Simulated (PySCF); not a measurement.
Ligand exchange on a metal centre used in film growth or etching (Zr OCH3-SH). Gas-phase values, no solvent. One relaxed conformer stands for each flexible species; it need not be the lowest.

The HOMO from two functionals at the same geometries (PBE-D3(BJ)/def2-SVP), both in PySCF: PBE-D3(BJ)/def2-TZVP and TPSSh-D3(BJ)/def2-TZVP. 

| species | TPSSh-D3(BJ)/def2-TZVP (eV) |
|---|---|
| 0 of 4 OCH3 replaced by SH ([Zr(OCH3)4]) | -6.71 |
| 1 of 4 OCH3 replaced by SH | -6.18 |
| 3 of 4 OCH3 replaced by SH | -6.83 |

What does PBE-D3(BJ)/def2-TZVP give for each?


- 0 of 4 OCH3 replaced by SH ([Zr(OCH3)4]): -6.02
- 1 of 4 OCH3 replaced by SH: -5.62
- 3 of 4 OCH3 replaced by SH: -6.28
Over these rows, drawn at random from the members with no instability flagged (it was tested for open shells, ions and some series alone), PBE minus TPSSh-D3(BJ): mean +0.60 eV, from +0.55 eV to +0.69 eV.
